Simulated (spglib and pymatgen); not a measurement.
# KMnF3: a form to analyse

Space group Imma (No. 74); a = 5.893 Å, b = 8.320 Å, c = 5.930 Å, α = β = γ = 90.00°

```json
[
 {"atom": "K", "site": "4e", "symmetry": "mm2", "x": "0.0000", "y": "0.2500", "z": "0.0031"},
 {"atom": "Mn", "site": "4b", "symmetry": "2/m..", "x": "0.0000", "y": "0.0000", "z": "0.5000"},
 {"atom": "F", "site": "4e", "symmetry": "mm2", "x": "0.0000", "y": "0.2500", "z": "0.5482"},
 {"atom": "F", "site": "8g", "symmetry": ".2.", "x": "0.2500", "y": "0.0250", "z": "0.2500"}
]
```

Q: With the formal charges K +1, Mn +2, F -1, give the electrostatic site potentials and the Ewald energy per formula unit.

A: Ewald energy -42.59 eV per KMnF3 (-4109 kJ/mol). Potentials: K (4e) -9.44 V, Mn (4b) -21.17 V, F (4e) 11.12 V, F (8g) 11.14 V (zero of potential: the cell average). This is the point-charge term alone, without repulsion, polarisation or covalency.

Coordinates from mp-1205353 of the Materials Project (computed, not measured). By spglib and pymatgen, symprec 0.01 Å.
